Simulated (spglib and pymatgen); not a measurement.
# Sm$_{6}$InCo$_{2}$: one structure

Input:

```cif
data_Co4In2Sm12
_chemical_formula_sum 'Sm12 In2 Co4'
_space_group_name_H-M_alt 'P 1'
_space_group_IT_number 1
_cell_length_a 8.52942
_cell_length_b 8.52942
_cell_length_c 8.52942
_cell_angle_alpha 112.104
_cell_angle_beta 108.492
_cell_angle_gamma 107.851
loop_
_space_group_symop_operation_xyz
  'x, y, z'
loop_
_atom_site_label
_atom_site_type_symbol
_atom_site_fract_x
_atom_site_fract_y
_atom_site_fract_z
_atom_site_occupancy
Sm1 Sm 0.67592 0.86162 0.18570 1
Sm2 Sm 0.32408 0.13838 0.81430 1
Sm3 Sm 0.67592 0.49022 0.81430 1
Sm4 Sm 0.32408 0.50978 0.18570 1
Sm5 Sm 0.81735 0.21387 0.03122 1
Sm6 Sm 0.18265 0.78613 0.96878 1
Sm7 Sm 0.18265 0.21387 0.39652 1
Sm8 Sm 0.81735 0.78613 0.60348 1
Sm9 Sm 0.97354 0.26719 0.70635 1
Sm10 Sm 0.02646 0.73281 0.29365 1
Sm11 Sm 0.56084 0.26719 0.29365 1
Sm12 Sm 0.43916 0.73281 0.70635 1
In1 In 0.50000 0.00000 0.50000 1
In2 In 0.00000 0.50000 0.50000 1
Co1 Co 0.34010 0.50000 0.84010 1
Co2 Co 0.65990 0.50000 0.15990 1
Co3 Co 0.89024 0.89024 0.00000 1
Co4 Co 0.10976 0.10976 0.00000 1
```

Determine the space group and list the independent atoms.

Orthorhombic, point group mmm, Pearson symbol oI36; the primitive cell holds 18 atoms. Sites, in one of the equivalent choices of origin:

Space group Immm (No. 71); a = 9.526 Å, b = 9.968 Å, c = 10.045 Å, α = 90.00°, β = 90.00°, γ = 90.00°

```json
[
 {"atom": "Sm", "site": "8m", "symmetry": ".m.", "x": "0.1857", "y": "0.0000", "z": "0.3241"},
 {"atom": "Sm", "site": "8n", "symmetry": "..m", "x": "0.2139", "y": "0.1826", "z": "0.0000"},
 {"atom": "Sm", "site": "8l", "symmetry": "m..", "x": "0.0000", "y": "0.2936", "z": "0.2672"},
 {"atom": "In", "site": "2d", "symmetry": "mmm", "x": "0.0000", "y": "0.5000", "z": "0.0000"},
 {"atom": "In", "site": "2b", "symmetry": "mmm", "x": "0.5000", "y": "0.0000", "z": "0.0000"},
 {"atom": "Co", "site": "4h", "symmetry": "m2m", "x": "0.0000", "y": "0.1599", "z": "0.5000"},
 {"atom": "Co", "site": "4i", "symmetry": "mm2", "x": "0.0000", "y": "0.0000", "z": "0.1098"}
]
```

Coordinates from mp-646586 of the Materials Project (computed, not measured). (spglib and pymatgen; tolerance 0.01 Å.)
